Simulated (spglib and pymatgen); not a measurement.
This cell was written in a non-standard basis with a shifted origin.

```
CELL_PARAMETERS angstrom
      1.80184     9.98132    -5.47254
      3.40177     6.84960     2.11096
      1.92891     3.45522    -8.19440
ATOMIC_POSITIONS crystal
  Ge 0.50699 0.67013 0.92171
  Ge 0.23281 0.44921 0.91681
  Ge 0.22791 0.44921 0.42171
  Ge 0.51189 0.67013 0.41681
  Mo 0.93180 0.36970 0.79733
  Mo 0.05186 0.74964 0.29733
  Mo 0.80800 0.74964 0.04119
  Mo 0.68794 0.36970 0.54119
  Zr 0.33420 0.14193 0.12270
  Zr 0.99872 0.97741 0.62270
  Zr 0.40560 0.97741 0.71582
  Zr 0.74108 0.14193 0.21582
```

Question: Reduce this cell to its standard setting and name the space group.

Answer: Orthorhombic, point group mmm, Pearson symbol oP12; the primitive cell holds 12 atoms. Sites, in one of the equivalent choices of origin:

Space group Pnma (No. 62); a = 7.072 Å, b = 3.596 Å, c = 8.359 Å, α = β = γ = 90.00°

```csv
atom,site,symmetry,x,y,z
Zr,4c,.m.,0.0466,0.2500,0.3323
Ge,4c,.m.,0.2476,0.7500,0.1395
Mo,4c,.m.,0.1281,0.2500,0.9400
```

Coordinates from mp-1102693 of the Materials Project (computed, not measured). (spglib and pymatgen; tolerance 0.01 Å.)
